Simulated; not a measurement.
**One base run on YTe (P1, 4 atoms in the cell) and variants with one or two settings moved**

```yaml
crystal:
  lattice:
    - [-2.02604, 2.02604, 6.85918]
    - [2.02604, -2.02604, 6.85918]
    - [2.02604, 2.02604, -6.85918]
  atoms:
    - { symbol: Y, position: [0.75052, 0.73153, 0.98521] }
    - { symbol: Y, position: [0.47913, 0.01820, 0.49784] }
    - { symbol: Te, position: [0.16681, 0.13773, 0.97390] }
    - { symbol: Te, position: [0.93555, 0.44454, 0.54306] }
```

Base run A: PBE, self-consistent single point.

Its settings: basis.ecutwfc = 420 eV; kpoints.mp_grid.grid = 5 5 6; hamiltonian.xc = pbe; hamiltonian.pseudopotentials = {kind: paw} (the program's default PAW files); scf.occupations.method = cold; scf.occupations.width = 0.272 eV.

The starting cell was generated: these elements placed on a structure prototype, without a prior relaxation; it need not be a known phase or ordering of this composition. Its atoms were displaced at random. In the base run, with a pressure of about 3 GPa the cell is away from its equilibrium volume at this level. The program's pressure includes its estimate of the finite-basis (Pulay) stress.

ΔF is the free energy per atom less that of run A. A dash stands where there is no value to compare (another energy zero or no entropy term, no result, no spin, no clean gap, or a mesh too coarse for one). Absolute energies have different zeros for different potentials, functionals, Hubbard and dispersion terms and are not compared across them.

Runs:
- B: scf.convergence.dr2_threshold: default (1e-07 eV) → 0.0001 eV
- C: hamiltonian.xc: pbe → pbesol [PBEsol]
- D: hamiltonian.dispersion: default → d3bj [PBE-D3BJ]
- E: 1 x 2 x 1 supercell, mesh divided and rounded up; kpoints.mp_grid.grid: 5 5 6 → 5 3 6
- F: crystal.symmetry.detect: default → false
- G: scf.occupations.method: cold → fermi_dirac; scf.occupations.width: 0.272 eV → 0.2 eV
- H: scf.mixing.preconditioner: default (the program chose Kerker) → kerker; scf.mixing.q_tf: default → 0.2
- I: scf.mixing.algorithm: default (the program chose MSR1) → broyden

```
run  ΔF (meV/atom)  pressure (GPa)  largest force (eV/Å)  k-points  valence electrons
---  -------------  --------------  --------------------  --------  -----------------
A             0.00            3.40                 0.991        76                 54
B             0.00            3.40                 0.991        76                 54
C                –            0.45                 0.951        76                 54
D                –            0.73                 0.990        76                 54
E             1.77            3.42                 0.983        46                108
F             0.00            3.40                 0.991        76                 54
G            -59.3            3.62                 0.973        76                 54
H             0.00            3.40                 0.991        76                 54
I             0.00            3.40                 0.991        76                 54
```

Run C against A: The pressure goes from 3.40 to 0.45 GPa and the largest force goes from 0.991 to 0.951 eV/Å.

Run G against A: The free energy falls by 59.3 meV/atom, the pressure goes from 3.40 to 3.62 GPa and the largest force goes from 0.991 to 0.973 eV/Å.

Run E against A: The free energy goes up by 1.8 meV/atom, the pressure hardly changes (3.40 to 3.42 GPa) and the largest force hardly changes (0.991 to 0.983 eV/Å).

Keys are those of the program.
